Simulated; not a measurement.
# Linear chains of the alkali and alkaline-earth elements: bond, moment and channels

How do the bond length, the moment and the number of conduction channels of a one-atom-wide wire change from element to element?

**Method.** Plane waves with PAW datasets at the program's default cutoffs, Fermi-Dirac smearing of 0.05 eV, chains in boxes 7.5 Å wide or more, moments seeded when the perfect chain is relaxed. One atom a cell, PBE, no spin-orbit coupling, absolute moments; the period is relaxed, then the open channels are counted and averaged over the Fermi window at 300 K. Bulk distances, where given, are those of ASE's table of elemental crystals.

Results:

```
element  bond (Å)  bulk neighbour distance (Å)  change (%)  moment (μB)  channels, majority/minority  G (G₀)
     Li      3.01                         3.02        −0.4         0.00                          1/1    1.00
     Na      3.32                         3.66        −9.5         0.00                          1/1    1.00
      K      4.23                         4.53        −6.7         0.00                          1/1    1.00
     Rb      4.52                         4.84        −6.7         0.00                          1/1    1.00
     Cs      4.96                         5.24        −5.2         0.00                          1/1    1.00
     Be      2.16                         2.23        −3.3         0.00                          0/0    0.00
     Mg      3.10                         3.20        −3.2         0.00                          0/0    0.00
     Ca      4.06                         3.95        +2.8         0.00                          0/0    0.10
     Sr      4.49                         4.30        +4.5         0.00                          0/0    0.00
     Ba      4.11                         4.35        −5.4         0.81                          3/1    2.00
```

**Answer.** The bond runs from 2.16 Å (Be) to 4.96 Å (Cs). Against the bulk distance it changes by −9 % (Na) to +4 % (Sr); 8 of 10 chains are shorter than the bulk distance; fewer neighbours usually mean shorter bonds, closed-shell atoms and large moments apart. A moment survives in Ba (0.81 μB). The conductance runs from 0.00 G₀ (Mg) to 2.00 G₀ (Ba); each open channel of one spin gives half a G₀, so for Li (1 + 1) / 2 = 1.0, and values off such steps come from band edges within the thermal window.

Caveats: A straight, evenly spaced chain with parallel moments is imposed by the cell; zigzag, dimerised or antiparallel forms, or another spin state at another bond length, may lie lower. Small moments move with the mesh; bulk distances are measured ones. Spin-orbit coupling matters for the heavy elements. Runs on some systems are kept out of this data set and are not in the table, so it may lack members of the series.

Measured cost of this study's runs, whether or not they are used above (1 atom, cutoff 420 eV), on shared hosts:

| run | level | formula | k-mesh | hardware | runs | wall time |
| --- | --- | --- | --- | --- | --- | --- |
| cell relaxation | PBE, spin-polarised | various | 1×1×18 to 1×1×34 | 4 threads of Arm Neoverse V1 | 4 | 7.7 to 19 s each |
| SCF, transmission, bands and DOS | PBE | Li; Na; Cs | 1×1×17 to 1×1×27 | 4 threads of Arm Neoverse V1 | 3 | 5.4 to 76 s each |
| cell relaxation | PBE, spin-polarised | K; Mg; Ca | 1×1×22 to 1×1×31 | 4 threads of Arm Neoverse V2 | 3 | 8.3 to 13 s each |
| SCF, transmission, bands and DOS | PBE | K; Mg; Ca | 1×1×19 to 1×1×26 | 4 threads of Arm Neoverse V2 | 3 | 15 to 47 s each |
| cell relaxation | PBE, spin-polarised | Rb | 1×1×20 | 8 threads of Arm Neoverse V2 | 1 | 7.5 s |
| SCF, transmission, bands and DOS | PBE | Rb | 1×1×18 | 8 threads of Arm Neoverse V2 | 1 | 31 s |
| cell relaxation | PBE, spin-polarised | Be | 1×1×45 | 4 threads of Intel Xeon 6975P-C (Granite Rapids) | 1 | 8.7 s |
| SCF, transmission, bands and DOS | PBE | Be | 1×1×38 | 4 threads of Intel Xeon 6975P-C (Granite Rapids) | 1 | 17 s |
| cell relaxation | PBE, spin-polarised | Sr | 1×1×23 | 8 threads of Arm Neoverse V1 | 1 | 17 s |
| SCF, transmission, bands and DOS | PBE | Sr | 1×1×18 | 8 threads of Arm Neoverse V1 | 1 | 1.9 min |
| SCF, transmission, bands and DOS | PBE, spin-polarised | Ba | 1×1×20 | 4 threads of Arm Neoverse V1 | 1 | 2.6 min |

[Logs are printed without paths, hosts, clocks, repeated set-up lines and the standing remarks that a program may print on its own settings, such as how far it seeks lower states.]
